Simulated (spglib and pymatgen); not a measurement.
Simulated powder pattern, Cu Kα1, λ = 1.54056 Å (kinematic, ideal powder, no thermal factors, no anomalous dispersion; the 14 strongest lines at most, above 1 %, up to 2θ = 90°):

| 2θ (°) | I/Imax (%) |
|---|---|
| 13.23 | 63 |
| 25.49 | 53 |
| 30.87 | 100 |
| 33.72 | 12 |
| 40.45 | 27 |
| 44.22 | 87 |
| 46.36 | 18 |
| 54.89 | 26 |
| 56.73 | 10 |
| 61.46 | 13 |
| 64.31 | 14 |
| 70.36 | 8.3 |
| 73.03 | 33 |
| 81.36 | 29 |

Question: To which candidate does the pattern belong?
A) Y2MgSe4, Fd-3m, origin choice 1 (No. 227), a = b = c = 11.6355 Å, α = β = γ = 90.00°
B) Ho2MgSe4, Fd-3m, origin choice 1 (No. 227), a = b = c = 11.5781 Å, α = β = γ = 90.00°
C) Mg(ScSe2)2, Fd-3m, origin choice 1 (No. 227), a = b = c = 11.1824 Å, α = β = γ = 90.00°
D) Mg2Al2Se5, P-3m1 (No. 164), a = b = 3.8873 Å, c = 16.3360 Å, α = β = 90.00°, γ = 120.00°

Answer: B, Ho2MgSe4, Fd-3m, origin choice 1 (No. 227), a = b = c = 11.5781 Å, α = β = γ = 90.00°

Other candidates: Mg(ScSe2)2, DFT-relaxed, Materials Project mp-1001019; Y2MgSe4, DFT-relaxed, Materials Project mp-15803; Mg2Al2Se5, DFT-relaxed, Materials Project mp-29624.

Coordinates from mp-1103791 of the Materials Project (computed, not measured). (spglib and pymatgen; tolerance 0.01 Å.)
